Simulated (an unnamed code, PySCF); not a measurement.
Molecule: AlH$_{2}$, charge 0, multiplicity 2. 
Structure (B3LYP-D3(BJ)/def2-TZVP (unnamed code) minimum search):
SMILES: [AlH2]
```xyz
3

Al     0.0874     0.0163     0.0646
H     -0.3521    -1.4588    -0.3706
H     -0.7845     1.2463    -0.4697
```
Charge 0, spin multiplicity 2.

Wanted: atomisation energy (electronic, to ground-state atoms), in eV. Cores are frozen in the correlated levels unless marked. UHF or UKS for open shells. Spin-orbit coupling is left out. Non-relativistic. The coupled-cluster limit lacks core correlation, which all-electron functionals hold. CBS(X,Y): correlation extrapolated as X^-3; Hartree-Fock from the larger set (for Q and 5 zeta extrapolated as (X+1)exp(-9√X)).

| level | program | atomisation energy (eV) |
|---|---|---|
| HF/def2-QZVPPD | unnamed code | 4.35 |
| HF-D4/def2-TZVPD | PySCF + dftd4 | 4.42 |
| PBE0-D3(BJ)/def2-TZVPD | unnamed code + dftd3 | 5.31 |
| BHLYP/def2-TZVPD | unnamed code | 5.42 |
| PW6B95/def2-TZVPD | PySCF | 5.39 |
| LC-wPBE-D3(BJ)/def2-TZVPD | unnamed code + dftd3 | 5.44 |
| LC-wPBE/def2-TZVPD | unnamed code | 5.42 |
| wB97M-V/def2-TZVPD | unnamed code | 5.37 |
| MP2/6-31G | unnamed code | 4.13 |
| MP2/def2-SVP | unnamed code | 5.03 |
| MP2/cc-pV(T+d)Z | unnamed code | 5.20 |
| RI-MP2/CBS(def2-TZVPP,def2-QZVPP) | unnamed code | 5.32 |
| CCSD(T)/cc-pwCVTZ | unnamed code | 5.32 |
| CCSD(T)/CBS(def2-TZVPP,def2-QZVPP) | unnamed code | 5.43 |
| CCSD(T)/CBS(cc-pV(Q+d)Z,cc-pV(5+d)Z) | unnamed code | 5.43 |
